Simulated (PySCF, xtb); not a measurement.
BrGeH₃Zn, SMILES [GeH3][Zn][Br].

xtb with GFN2-xTB at its own geometry gives an orbital gap of 5.89 eV and a dipole moment of 4.61 D.

The structure is a stationary point at PBE-D3(BJ)/def2-SVP.

What does PBE/def2-TZVPD (PySCF) give? (Estimate from the structure and the level; the computed values follow.)

gap 5.16 eV (levels -7.05 and -1.89 eV), dipole 1.90 D.
